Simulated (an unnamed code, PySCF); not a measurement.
Gas-phase reaction in SMILES: C=CN([SiH3])[SiH3] + C (CH4) + 2 N (NH3) → C=C (C2H4) [ethene] + CN (CH5N) [methanamine] + 2 N[SiH3]
Geometries: B3LYP-D3(BJ)/def2-TZVP minima from the unnamed code, one conformer each, not searched for the lowest. Frequencies are from the unnamed code or PySCF.

Quantity: bond separation energy (enthalpy at 298 K, with B3LYP-D3(BJ) rigid-rotor harmonic-oscillator terms), in kcal/mol. Cores are frozen in the correlated levels unless marked. No spin-orbit coupling. Non-relativistic. Basis-set limits of correlation are two-point, X^-3; Hartree-Fock from the larger set. [CCSD(T)-MP2]/basis is that difference in the basis named.

RI-MP2/CBS(aug-cc-pV(T+d)Z,aug-cc-pV(Q+d)Z)+[CCSD(T)-MP2]/aug-cc-pV(T+d)Z (unnamed code) gives 15.1 kcal/mol.

### Question
Another calculation gave 14.0 kcal/mol. Which level was it?
(A) BHLYP/def2-TZVPD (unnamed code)
(B) SVWN5/def2-TZVPD (unnamed code)
(C) HSE06/def2-TZVPD (unnamed code)

### Answer
C, HSE06/def2-TZVPD (unnamed code). The others give 10.9 (BHLYP), 19.0 (SVWN5) kcal/mol.
